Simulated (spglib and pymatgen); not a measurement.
An unreduced description of a crystal follows.

```
CELL_PARAMETERS angstrom
      1.65620     4.39056     0.00000
      0.00000     0.00000     3.17540
      3.31239     0.00000     0.00000
ATOMIC_POSITIONS crystal
  B  0.72434 0.67448 0.39747
  B  0.95630 0.17448 0.28149
  Nb 0.54962 0.17448 0.98483
  Nb 0.13102 0.67448 0.69413
```

### Question
What is the symmetry of this crystal? Give space group, standard cell and sites.

### Answer
Orthorhombic, point group mmm, Pearson symbol oS8; the primitive cell holds 4 atoms. Sites, in one of the equivalent choices of origin:

Space group Cmcm (No. 63); a = 3.312 Å, b = 8.781 Å, c = 3.175 Å, α = β = γ = 90.00°

```csv
atom,site,symmetry,x,y,z
Nb,4c,m2m,0.0000,0.1453,0.7500
B,4c,m2m,0.0000,0.5580,0.2500
```

Structure: Materials Project mp-2580, relaxed with DFT. (spglib and pymatgen; tolerance 0.01 Å.)
